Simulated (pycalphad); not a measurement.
CALPHAD calculation (pycalphad, COST 507 light-alloy database (1999)), 1 atm. These are 1990s assessments: newer ones move some temperatures and phases. Amounts are mole fractions of atoms.

Question: Give the equilibrium state of Sn-9.9Al (at.%) at 187 °C.

Answer: BCT_A5, fraction 0.906, with 0.58 Al at.%; FCC_A1, fraction 0.094, with >99.99 Al at.%.

Question: Give the equilibrium state of Sn-9.9Al (at.%) at 347 °C.

Answer: LIQUID, fraction 0.971, with 7.2 Al at.%; FCC_A1, fraction 0.029, with 99.97 Al at.%.

FCC_A1 is fcc; BCT_A5 is bct (Sn).
